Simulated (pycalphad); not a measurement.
Source of the numbers: pycalphad with the COST 507 light-alloy database (1999); pressure 1 atm. The data set is of 1999 and partly superseded. Phase fractions are per mole of atoms. Kinetics are ignored, which matters at the lower temperatures.

Problem. Give the equilibrium state of Zr-6.87Sn (at.%) at 527 °C.

Solution. hcp, fraction 0.665, with 0.27 Sn at.%; SNZR4, fraction 0.335, with 20.0 Sn at.%.

Problem. Give the equilibrium state of Zr-6.87Sn (at.%) at 1027 °C.

Solution. bcc, fraction 0.818, with 3.9 Sn at.%; SNZR4, fraction 0.182, with 20.0 Sn at.%.

Database names, with the compositions (at.%) that they take in these runs: SNZR4: Zr 80 Sn 20.
